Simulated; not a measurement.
# Convergence test for the (001) slab of SiOs (parent structure as set up here; 4 atoms in the cell)

```xyz
4
Lattice="3.8898 0.0000 0.0000 -1.9449 3.3687 0.0000 0.0000 0.0000 20.0478" Properties=species:S:1:pos:R:3 pbc="T T T"
Si     0.0000     2.2458     8.0000
Si     1.9449     1.1229    10.6985
Os     0.0000     0.0000    12.0478
Os     0.0000     0.0000     9.3492
```

Computed with PBE (plane waves, PAW).

The starting cell was generated: these elements placed on a structure prototype, without a prior relaxation; it need not be a known phase or ordering of this composition. The slab is cut from that crystal, and its faces are unrelaxed. Its lattice was rescaled in the plane by a random factor within 2.5 % of one. Spin polarisation is off. The two faces of this cut differ, and no dipole correction was used. In the base run, forces exceed 1 eV/Å.

Held fixed: kpoints.mp_grid.grid = 10 10 1; hamiltonian.xc = pbe; hamiltonian.pseudopotentials = {kind: paw} (the program's default PAW files); scf.occupations.method = gaussian; scf.occupations.width = 0.0037 Ry.

ΔF is the free energy per atom less that of the last row (61.7 Ry).

```csv
basis.ecutwfc,ΔF (meV/atom),largest force (eV/Å),plane waves,iterations
12.5 Ry,9307.7,5.884,1273,10
15.4 Ry,2688.2,3.656,1793,10
18.4 Ry,621.4,3.532,2283,8
21.7 Ry,97.8,3.668,3093,8
24.6 Ry,14.4,3.664,3629,8
27.9 Ry,2.2,3.660,4431,8
30.9 Ry,1.18,3.660,5203,8
35.6 Ry,0.39,3.661,6269,8
40.1 Ry,0.12,3.661,7631,8
46.3 Ry,0.07,3.661,9317,8
54 Ry,0.02,3.661,11927,8
61.7 Ry,0.00,3.661,14453,8
```

Largest force within 0.01 eV/Å of the last row: from basis.ecutwfc = 21.7 Ry on; the one before it is off by 0.13 eV/Å. The value it settles on is 3.661 eV/Å at this level of theory and with the other settings as held.

Keys are those of the program.
